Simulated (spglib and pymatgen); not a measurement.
BaGdCrFeO6: a form to analyse

Given:

```cif
data_BaCrFeGdO6
_chemical_formula_sum 'Ba1 Gd1 Cr1 Fe1 O6'
_space_group_name_H-M_alt 'P 1'
_space_group_IT_number 1
_cell_length_a 5.86190
_cell_length_b 5.86190
_cell_length_c 5.86190
_cell_angle_alpha 60.000
_cell_angle_beta 60.000
_cell_angle_gamma 60.000
loop_
_space_group_symop_operation_xyz
  'x, y, z'
loop_
_atom_site_label
_atom_site_type_symbol
_atom_site_fract_x
_atom_site_fract_y
_atom_site_fract_z
_atom_site_occupancy
Ba1 Ba 0.75000 0.75000 0.75000 1
Gd1 Gd 0.50000 0.50000 0.50000 1
Cr1 Cr 0.00000 0.00000 0.00000 1
Fe1 Fe 0.25000 0.25000 0.25000 1
O1 O 0.76039 0.23961 0.23961 1
O2 O 0.76039 0.76039 0.23961 1
O3 O 0.23961 0.76039 0.76039 1
O4 O 0.23961 0.23961 0.76039 1
O5 O 0.23961 0.76039 0.23961 1
O6 O 0.76039 0.23961 0.76039 1
```

Q: Reduce this cell to its standard setting and name the space group.

A: Cubic, point group -43m, Pearson symbol cF40; the primitive cell holds 10 atoms. Sites, in one of the equivalent choices of origin:

Space group F-43m (No. 216); a = b = c = 8.290 Å, α = β = γ = 90.00°

| atom | site | symmetry | x | y | z |
|---|---|---|---|---|---|
| Ba | 4c | -43m | 0.2500 | 0.2500 | 0.2500 |
| Gd | 4b | -43m | 0.5000 | 0.5000 | 0.5000 |
| Cr | 4a | -43m | 0.0000 | 0.0000 | 0.0000 |
| Fe | 4d | -43m | 0.7500 | 0.7500 | 0.7500 |
| O | 24f | 2.mm | 0.0000 | 0.0000 | 0.2396 |

Structure: Materials Project mp-1518724, relaxed with DFT. (spglib and pymatgen; tolerance 0.01 Å.)
